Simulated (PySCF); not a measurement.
All values below come from B3LYP-D3(BJ)/def2-TZVP // PBE-D3(BJ)/def2-SVP (PySCF). Gas-phase values, no solvent. One relaxed conformer stands for a flexible species; it need not be the lowest. B3LYP has the VWN-RPA correlation part, as in Gaussian. 

Reference species: [Sc(Br)3] (neutral, multiplicity 1).

- coordination number = 3
- charge on the central atom (Mulliken) = 1.06 e
- mean distance from the central atom to its bonded neighbours = 2.425 Å
- HOMO = -8.30 eV

Changed species: [Sc(N(CH3)2)(Br)2] (2 of 3 N(CH3)2 replaced by Br; the reference has 3 of 3 N(CH3)2 replaced by Br).

Q: Give the shifts of the coordination number, charge on the central atom (Mulliken), mean distance from the central atom to its bonded neighbours and HOMO.

A: the coordination number goes up by 2, to 5; the charge on the central atom (Mulliken) is nearly the same; the mean distance from the central atom to its bonded neighbours increases by 0.150 Å, to 2.575 Å; the HOMO goes up by 1.42 eV, to -6.88 eV.
